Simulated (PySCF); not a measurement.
Gas-phase reaction: 2 AlH₂Cl = AlH₃ + Cl₂ + AlH

Computed with PySCF and rigid-rotor harmonic-oscillator thermochemistry at 1 bar. † marks an energy on the PBE0/def2-TZVP geometry and frequencies; other levels use their own. CCSD(T) freezes the core. All species are closed-shell singlets. AlH₂Cl, AlH₃: computed as isolated molecules; such fragments, hydroxides, amides, oligomers or adducts are transient or little studied in the gas. CCSD(T) isn't extrapolated to the basis-set limit.

BLYP/def2-TZVP† gives ΔH°(298 K) = 570 kJ.

What do PBE/def2-SVP, PBE0/def2-QZVP†, CCSD(T)/def2-TZVPP† give?

PBE/def2-SVP: 611 kJ; PBE0/def2-QZVP†: 610 kJ; CCSD(T)/def2-TZVPP†: 612 kJ. For scale, ΔH°(298 K) is 570 kJ at this level, 609 kJ at ωB97M-V/def2-TZVP†, and runs from 570 to 693 kJ over the 20 levels computed.
